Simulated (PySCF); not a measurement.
Gas-phase reaction: 3 Al₂O + 4 H₂ → Al(OH)₃ + 5 AlH

Computed with PySCF and rigid-rotor harmonic-oscillator thermochemistry at 1 bar. † marks an energy on the PBE0/def2-TZVP geometry and frequencies; other levels use their own. CCSD(T) freezes the core. 6-31G* has spherical d functions here. All species are closed-shell singlets. Al(OH)₃: computed as isolated molecules; such fragments, hydroxides, amides, oligomers or adducts are transient or little studied in the gas. CCSD(T) isn't extrapolated to the basis-set limit. Warning, large T1 diagnostic: Al₂O (CCSD(T)/def2-SVP†).

HF/6-31G* gives ΔH°(298 K) = 614 kJ.

Q: What do BLYP/def2-TZVP†, PBE0/def2-SVP†, CCSD(T)/def2-SVP† give?

A: BLYP/def2-TZVP†: 721 kJ; PBE0/def2-SVP†: 649 kJ; CCSD(T)/def2-SVP†: 675 kJ. For scale, ΔH°(298 K) is 614 kJ at this level, 708 kJ at ωB97M-V/def2-TZVP†, and runs from 572 to 737 kJ over the 20 levels computed († marks an energy on the PBE0/def2-TZVP geometry).
